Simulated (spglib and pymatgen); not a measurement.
Simulated powder pattern, Fe Kα, λ = 1.93735 Å (kinematic, ideal powder, no thermal factors, no anomalous dispersion; the 14 strongest lines at most, above 1 %, up to 2θ = 90°):

| 2θ (°) | I/Imax (%) |
|---|---|
| 16.23 | 31 |
| 29.20 | 17 |
| 32.80 | 36 |
| 37.52 | 93 |
| 43.46 | 100 |
| 50.67 | 13 |
| 52.68 | 13 |
| 57.90 | 44 |
| 65.99 | 55 |
| 68.16 | 19 |
| 68.77 | 9.4 |
| 71.06 | 28 |
| 80.49 | 7.3 |
| 86.39 | 15 |

### Question
Which structure gives this pattern?
A) Rb2TaCuS4, Fddd, origin choice 1 (No. 70), a = 5.6126 Å, b = 13.8416 Å, c = 24.3265 Å, α = β = γ = 90.00°
B) RbGd2CuS4, Cmcm (No. 63), a = 4.0225 Å, b = 13.9123 Å, c = 13.8611 Å, α = β = γ = 90.00°
C) RbV(CuS2)2, Ama2 (No. 40), a = 7.4898 Å, b = 18.5544 Å, c = 5.4258 Å, α = β = γ = 90.00°
D) RbMnCuS2, I-4m2 (No. 119), a = b = 4.0027 Å, c = 13.7226 Å, α = β = γ = 90.00°

### Answer
D, RbMnCuS2, I-4m2 (No. 119), a = b = 4.0027 Å, c = 13.7226 Å, α = β = γ = 90.00°

Other candidates: RbGd2CuS4, DFT-relaxed, Materials Project mp-12322; Rb2TaCuS4, DFT-relaxed, Materials Project mp-11923; RbV(CuS2)2, DFT-relaxed, Materials Project mp-15998.

Coordinates from mp-1219557 of the Materials Project (computed, not measured). (spglib and pymatgen; tolerance 0.01 Å.)
